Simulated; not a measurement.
## Surface energies

Each row is the mean of a relaxed slab's two faces; brackets name the reservoirs of atoms in excess. Values in J/m².

Computed with an electronic-structure code (plane waves, PAW), the program's default PAW set, cutoff 420 eV, 500 eV for r2SCAN. The structures are at rest with PBE, within the held lattices; other levels are single points on them. Neutral cells; Fermi-Dirac smearing of at most 0.10 eV in the solids, energies taken to zero width. The lattices are those relaxed with PBE, so at other levels the solids can be strained, which adds to the spread. Larger cells are relaxed from a start prepared with the learned potential CHGNet till forces fall under 0.03 eV/Å, which some starts already meet. A dispersion term (D3(BJ), or D4 for r2SCAN) was computed beside these levels and is taken off wherever the name lacks it. The PAW files were made for PBE and serve at the other functionals too. Space groups of crystals are read within 0.01 Å. Nuclei at rest; no vibrational terms. Cells are local rest points, mostly with their start's symmetry. Spin-orbit coupling is left out. The d electrons get no Hubbard U. No correction for cell size.

```csv
system,PBE,r2SCAN,PBEsol,RPBE,LDA
"Zn(0001), 24 atoms on 24 Å²",0.29,0.40,0.50,0.16,0.57
"Cu(100), 15 atoms on 7 Å²",1.49,1.74,1.81,1.26,1.97
"TaN(0001), 22 atoms on 24 Å², ends N/Ta | N/Ta (N2 (gas))",1.40,1.44,1.61,[?],1.60
"Ti(0001), 6 atoms on 7 Å²",1.97,2.20,2.13,1.86,2.16
"Cu(111), 8 atoms on 6 Å²",1.33,1.57,1.65,1.12,1.80
```

### Question
Complete the blanks.

### Answer

- TaN(0001), 22 atoms on 24 Å², ends N/Ta | N/Ta (N2 (gas)), RPBE: 1.31

The program is an electronic-structure code.
